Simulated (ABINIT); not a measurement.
ABINIT 10.0.3, DFT, PBE, plane waves, JTH v2.0 PBE PAW: diamond-structure Si, atoms displaced (Si32), 32 atoms. Basis and mesh were picked for this test and aren't claimed converged.

```yaml
cell: 10.86, 10.86, 5.43 Å; 90, 90, 90°
distance_to_the_nearest_atom: 2.25 to 2.37 Å
task: scf
ecut: 15 Ha
pawecutdg: 30 Ha
nband: 80
k mesh (ngkpt): 1×1×1
shiftk: 0×0×0
nstep: 100
tolvrs: 1e-09
occopt: 1
diemac: 12
prtwf: 0
prtden: 0
paral_kgb: 1
ranks over k-points and spins (np_spkpt): 1
nline: 4 (default)
iscf: 17 (default)
npulayit: 7 (default)
diemix: 0.7 (default)
dielng: 1.07748 (default)
kptopt: 1 (default)
k-points after symmetry: 1
bands: 80
symmetry_operations: 1
```

Machine: one whole node, Intel Xeon 6 (Granite Rapids), 96 cores on 1 socket, 2 hardware threads a core, 3 L3 cache groups, 3 NUMA nodes.

Each time is the median wall time of two to five repeats, run one at a time on the otherwise empty machine; start-up is included. Processes are pinned to neighbouring cores unless said otherwise. The times hold for this build (conda-forge: MPICH, OpenBLAS, FFTW3, no OpenMP, no ScaLAPACK). Scratch files lie in a memory file system.

Measured:

```tsv
cores	layout	wall time
1	1 rank, npband = 1, npfft = 1, bandpp = 80, wfoptalg = 114	33 s
4	4 ranks, npband = 4, npfft = 1, bandpp = 20, wfoptalg = 114	13 s
8	8 ranks, npband = 8, npfft = 1, bandpp = 10, wfoptalg = 114	9.9 s
12	12 ranks, npband = 4, npfft = 3, bandpp = 1, wfoptalg = 14	8.1 s
16	16 ranks, npband = 8, npfft = 2, bandpp = 1, wfoptalg = 14	8.4 s
24	24 ranks, npband = 8, npfft = 3, bandpp = 1, wfoptalg = 14	6.6 s
32	32 ranks, npband = 8, npfft = 4, bandpp = 1, wfoptalg = 14	6.2 s
48	48 ranks, npband = 8, npfft = 6, bandpp = 1, wfoptalg = 14	4.7 s
64	64 ranks, npband = 8, npfft = 8, bandpp = 1, wfoptalg = 14	4.6 s
```

Question: Take a serial part s and a parallel part w, T = s + w/p on p cores. What does the fit give for 2 ranks, npband = 2, npfft = 1, bandpp = 40, wfoptalg = 114 and for 96 ranks, npband = 8, npfft = 12, bandpp = 1, wfoptalg = 14, and what is measured?

Answer: A fit of relative deviations gives s = 4.8 s and w = 32 core-seconds; it misses the rows shown by at most 24 %.

| cores | layout | fit | measured | measured against fit |
|---|---|---|---|---|
| 2 | 2 ranks, npband = 2, npfft = 1, bandpp = 40, wfoptalg = 114 | 21 s | 20 s | -4 % |
| 96 | 96 ranks, npband = 8, npfft = 12, bandpp = 1, wfoptalg = 14 | 5.1 s | 3.9 s | -23 % |

Efficiency, counted from 1 core, stays above one half up to 4 cores and is 42 % at 8. The shortest time, 3.9 s, comes at 96 cores. The share that grows most is that of potentials (rhotov, setvtr, PAW on-site terms): from 14 % of the time on 1 core to 35 % on 96. The SCF iterations vary from 10 to 13 over the layouts, which enters the times. The largest part on 96 cores, potentials (rhotov, setvtr, PAW on-site terms), takes 4.6 s on 1 and 1.3 s there.
